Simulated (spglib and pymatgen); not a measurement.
Space group I-4 (No. 82); a = b = 11.490 Å, c = 7.307 Å, α = β = γ = 90.00°

| atom | site | symmetry | x | y | z |
|---|---|---|---|---|---|
| Y | 2a | -4.. | 0.0000 | 0.0000 | 0.0000 |
| Y | 2c | -4.. | 0.0000 | 0.5000 | 0.2500 |
| Y | 8g | 1 | 0.2007 | 0.1003 | 0.2474 |
| Y | 8g | 1 | 0.2018 | 0.5990 | 0.0027 |
| Fe | 8g | 1 | 0.0985 | 0.0513 | 0.6240 |
| Fe | 8g | 1 | 0.5990 | 0.0489 | 0.1246 |
| Fe | 8g | 1 | 0.1986 | 0.3490 | 0.1219 |
| Fe | 8g | 1 | 0.3522 | 0.2977 | 0.3744 |
| Fe | 8g | 1 | 0.0039 | 0.7506 | 0.1276 |

Primitive lattice vectors (Å):
```
-5.7451   5.7451   3.6534
 5.7451  -5.7451   3.6534
 5.7451   5.7451  -3.6534
```

Problem. Compute the reciprocal basis b1, b2, b3 (a_i·b_j = 2π δ_ij).

Solution. rows in 1/Å:
```
0.0000  0.5468  0.8599
0.5468  0.0000  0.8599
0.5468  0.5468  0.0000
```

Zone volume 0.5143 Å⁻³.

Problem. How many irreducible k-points remain of a Γ-centred 4×4×4 mesh, with time reversal?

Solution. 14 of 64.

The structure is the DFT-relaxed one (GGA, GGA+U or r2SCAN) of Materials Project entry mp-1178773. Worked out with spglib and pymatgen to 0.01 Å.
